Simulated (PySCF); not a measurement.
Gas-phase reaction: B₃O₃F₃ ⇌ 3 BF + 3 O

Method: PySCF energies (xtb for GFN2) plus ideal-gas RRHO corrections (1 bar). 'Table' is the NASA 1993 thermochemical table (part measured, part estimated). After a fit of one offset per element over all species, the range-separated, M06-2X, PBE0/def2-QZVP and CCSD(T)/def2-TZVPP enthalpies, where run, lie to one side of the table for B₃O₃F₃ (-22 kJ/mol): a fault of the table's entry, another state or a shared error of the levels is possible; this was not checked at source. † marks an energy on the PBE0/def2-TZVP geometry and frequencies; other levels use their own. Open shells (unrestricted): O (multiplicity 3); the rest are closed-shell singlets. GFN2 has no spin-polarisation term. Spin-orbit splitting is ignored; it lowers the true energy and changes the entropy of O. The table's entry may be an old estimate for B₃O₃F₃, BF (not checked at source).

BLYP/def2-TZVP† gives ΔH°(298 K) = 2750.0 kJ.

Task: What does GFN2-xTB give, and where does the table lie?

Result: GFN2-xTB: 3966.2 kJ. Table: 2765.0 kJ.
